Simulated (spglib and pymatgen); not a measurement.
Space group C2/m (No. 12); a = 18.899 Å, b = 3.984 Å, c = 8.565 Å, α = 90.00°, β = 102.93°, γ = 90.00°

| atom | site | symmetry | x | y | z |
|---|---|---|---|---|---|
| Y | 4i | m | 0.1303 | 0.5000 | 0.0655 |
| Y | 4i | m | 0.0004 | 0.0000 | 0.8106 |
| C | 2b | 2/m | 0.0000 | 0.5000 | 0.0000 |
| I | 4i | m | 0.1649 | 0.0000 | 0.3423 |
| I | 4i | m | 0.1688 | 0.0000 | 0.8225 |
| I | 2d | 2/m | 0.0000 | 0.5000 | 0.5000 |

Problem. List the spots of the zero-order Laue zone for the beam along [011].

Solution. one of each Friedel pair, out to 0.63 1/Å (kinematic intensities, thin crystal, no double diffraction; above 0.5 % of the strongest):

```
hkl      g (1/Å)  d (Å)  I (%)
-------  -------  -----  -----
200        0.109  9.210    5.8
400        0.217  4.605    1.5
1 -1 1     0.288  3.467    1.6
3 1 -1     0.308  3.242     13
600        0.326  3.070    100
3 -1 1     0.336  2.980     17
5 1 -1     0.369  2.707     12
5 -1 1     0.407  2.457    4.0
800        0.434  2.302    6.4
0 2 -2     0.556  1.798    0.6
2 -2 2     0.577  1.733    6.1
4 2 -2     0.577  1.732    5.9
9 -1 1     0.585  1.709    0.9
4 -2 2     0.616  1.623    4.7
6 2 -2     0.617  1.621    5.0
11 1 -1    0.634  1.577    3.3
```

The structure is the DFT-relaxed one (GGA, GGA+U or r2SCAN) of Materials Project entry mp-23382. (spglib and pymatgen; tolerance 0.01 Å.)
